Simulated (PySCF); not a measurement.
Gas-phase reaction: 2 InF + InCl3 ⇌ 3 InCl + 2 F

Computed with PySCF (xtb for GFN2) and rigid-rotor harmonic-oscillator thermochemistry at 1 bar. † marks an energy on the PBE0/def2-TZVP geometry and frequencies; other levels use their own. MP2 and CCSD(T) freeze the core. Open shells (unrestricted): F (multiplicity 2, electronic degeneracy 6); the rest are closed-shell singlets. GFN2 has no spin-polarisation term. Spin-orbit splitting is ignored; it lowers the true energy and changes the entropy of F. B3LYP is the form with VWN-RPA correlation. In: scalar-relativistic def2 core potential, no spin-orbit coupling. MP2 isn't extrapolated to the basis-set limit; its ΔH°(298 K) is 743.0 kJ in def2-SVP and 755.2 kJ in def2-TZVPP. CCSD(T) isn't extrapolated to the basis-set limit; its ΔH°(298 K) is 672.5 kJ in def2-SVP and 703.2 kJ in def2-TZVPP. The harmonic model lacks anharmonicity and excited electronic states, which grow with temperature; levels with a mode under 35 cm⁻¹ are left out. Soft modes under 120 cm⁻¹ make the harmonic entropy rough for InCl3.

```
level                ΔE electronic, kJ  ΔH°(298 K), kJ  ΔS°(298 K), J/K  ΔG°(2000 K), kJ
-------------------  -----------------  --------------  ---------------  ---------------
B3LYP/def2-TZVP†                   689             685              252              181
CCSD(T)/def2-TZVPP†                708             703              252              200
GFN2-xTB                           777             774              240              300
MP2/def2-TZVPP†                    760             755              252              252
PBE0/def2-SVP†                     675             670              252              167
PBE0/def2-TZVP                     702             698              252              194
LDA/def2-TZVP†                     894             889              252              386
ωB97M-V/def2-TZVP†                 733             728              252              225
```
ΔH° is lowest at PBE0/def2-SVP† and highest at LDA/def2-TZVP†. No reference value is set beside these.
